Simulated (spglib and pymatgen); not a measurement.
# Rb2CeO3 in C2/m

Space group C2/m (No. 12); a = 6.374 Å, b = 11.000 Å, c = 6.908 Å, α = γ = 90.00°, β = 108.21°

```
atom  site  symmetry       x       y       z
----  ----  --------  ------  ------  ------
Rb      2a       2/m  0.0000  0.0000  0.0000
Rb      2d       2/m  0.0000  0.5000  0.5000
Rb      4g         2  0.0000  0.3444  0.0000
Ce      4h         2  0.5000  0.3329  0.5000
O       4i         m  0.1661  0.0000  0.6837
O       8j         1  0.2365  0.1993  0.3128
```

**Question.** Expand the sites to the full conventional cell.

**Answer.** 24 atoms, in fractional coordinates:

```tsv
atom	x	y	z
Rb	0.0000	0.0000	0.0000
Rb	0.5000	0.5000	0.0000
Rb	0.0000	0.5000	0.5000
Rb	0.5000	0.0000	0.5000
Rb	0.0000	0.3444	0.0000
Rb	0.0000	0.6556	0.0000
Rb	0.5000	0.1556	0.0000
Rb	0.5000	0.8444	0.0000
Ce	0.0000	0.1671	0.5000
Ce	0.0000	0.8329	0.5000
Ce	0.5000	0.3329	0.5000
Ce	0.5000	0.6671	0.5000
O	0.1661	0.0000	0.6837
O	0.3339	0.5000	0.3163
O	0.6661	0.5000	0.6837
O	0.8339	0.0000	0.3163
O	0.2365	0.1993	0.3128
O	0.2365	0.8007	0.3128
O	0.2635	0.3007	0.6872
O	0.2635	0.6993	0.6872
O	0.7365	0.3007	0.3128
O	0.7365	0.6993	0.3128
O	0.7635	0.1993	0.6872
O	0.7635	0.8007	0.6872
```

Structure: Materials Project mp-676666, relaxed with DFT. By spglib and pymatgen, symprec 0.01 Å.
